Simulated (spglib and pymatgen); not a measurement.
```
CELL_PARAMETERS angstrom
      7.22718     0.00000     0.00000
      0.00000     4.37312     0.00000
      0.00000     0.00000     8.30375
ATOMIC_POSITIONS crystal
  Ce 0.51046 0.75000 0.19189
  Ce 0.48954 0.25000 0.80811
  Ce 0.98954 0.25000 0.69189
  Ce 0.01046 0.75000 0.30811
  Ni 0.28374 0.75000 0.60252
  Ni 0.71626 0.25000 0.39748
  Ni 0.21626 0.25000 0.10252
  Ni 0.78374 0.75000 0.89748
  Sn 0.16867 0.75000 0.92734
  Sn 0.83133 0.25000 0.07266
  Sn 0.33133 0.25000 0.42734
  Sn 0.66867 0.75000 0.57266
  H  0.94180 0.25000 0.41926
  H  0.05820 0.75000 0.58074
  H  0.55820 0.75000 0.91926
  H  0.44180 0.25000 0.08074
```

Task: Give it as an XYZ file.

Result: 
```xyz
16
Lattice="7.2272 0.0000 0.0000 0.0000 4.3731 0.0000 0.0000 0.0000 8.3037" Properties=species:S:1:pos:R:3 pbc="T T T"
Ce     3.6892     3.2798     1.5934
Ce     3.5380     1.0933     6.7103
Ce     7.1516     1.0933     5.7453
Ce     0.0756     3.2798     2.5585
Ni     2.0506     3.2798     5.0032
Ni     5.1765     1.0933     3.3006
Ni     1.5629     1.0933     0.8513
Ni     5.6642     3.2798     7.4524
Sn     1.2190     3.2798     7.7004
Sn     6.0082     1.0933     0.6034
Sn     2.3946     1.0933     3.5485
Sn     4.8326     3.2798     4.7552
H      6.8066     1.0933     3.4814
H      0.4206     3.2798     4.8223
H      4.0342     3.2798     7.6333
H      3.1930     1.0933     0.6704
```

Coordinates from mp-643790 of the Materials Project (computed, not measured). Worked out with spglib and pymatgen to 0.01 Å.
